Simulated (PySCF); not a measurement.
Gas-phase reaction: 3 HCHO (formaldehyde) + CO = 2 CO₂ + C₂H₆

Computed with PySCF and rigid-rotor harmonic-oscillator thermochemistry at 1 bar. 'Table' is the NASA 1993 thermochemical table (part measured, part estimated). † marks an energy on the PBE0/def2-TZVP geometry and frequencies; other levels use their own. MP2 and CCSD(T) freeze the core. 6-31G* has spherical d functions here. All species are closed-shell singlets. B3LYP is the form with VWN-RPA correlation. MP2 isn't extrapolated to the basis-set limit; its ΔH°(298 K) is -482.9 kJ in def2-SVP and -470.2 kJ in def2-TZVPP. CCSD(T) isn't extrapolated to the basis-set limit; its ΔH°(298 K) is -430.9 kJ in def2-SVP and -424.4 kJ in def2-TZVPP. The harmonic model lacks anharmonicity and excited electronic states, which grow with temperature; levels with a mode under 35 cm⁻¹ are left out. Internal rotation in C₂H₆ is treated as a harmonic vibration of one conformer, which makes the entropy rough.

| level | ΔH°(298 K), kJ | minus table | ΔG°(1400 K), kJ |
|---|---|---|---|
| table | -434.6 | - | -163.6 |
| B3LYP/6-31G* | -453.6 | -19.0 | -181.9 |
| B3LYP/def2-TZVP† | -442.3 | -7.7 | -169.3 |
| CCSD(T)/def2-TZVPP† | -424.4 | 10.2 | -151.4 |
| HF/def2-TZVP† | -385.3 | 49.3 | -112.3 |
| M06-2X/def2-TZVP† | -442.7 | -8.1 | -169.7 |
| MP2/def2-SVP† | -482.9 | -48.3 | -209.9 |
| PBE/def2-SVP | -510.8 | -76.2 | -241.0 |
| PBE/def2-TZVP† | -489.6 | -55.0 | -216.5 |
| PBE0/def2-TZVP | -489.0 | -54.4 | -215.9 |
| r2SCAN/def2-TZVP† | -503.1 | -68.5 | -230.1 |
